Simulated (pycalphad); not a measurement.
Computed with pycalphad from the COST 507 light-alloy database (1999), at 1 atm. The database dates from 1999; later assessments differ in places, in temperatures and in the compounds included. Kinetics are ignored, which matters at the lower temperatures.

Molar enthalpy of Al-97.99Cu (wt.%) in equilibrium (SER reference):

```csv
T (K),H (kJ/mol),phases
2050,60.21,liquid
1950,57.03,liquid
1850,53.85,liquid
1750,50.67,liquid
1650,47.49,liquid
1550,44.31,liquid
1450,41.13,liquid
1400,39.54,liquid
1350,25.34,fcc
1300,23.85,fcc
1250,22.36,fcc
1150,19.42,fcc
1050,16.51,fcc
950,13.64,fcc
850,10.80,fcc
750,8.02,fcc
650,5.28,fcc
550,2.60,fcc
```

Cooling from 1400 K to 1350 K, across the freezing range, releases 14.2 kJ/mol, or 230 J/g. The slope is 32 J/(mol K) in the liquid and 30 J/(mol K) just below the solidus, where it includes any heat of precipitation. Liquidus 1358 K, solidus 1357 K. Changes were sought between steps of 50 K, so a narrower field can be missed.
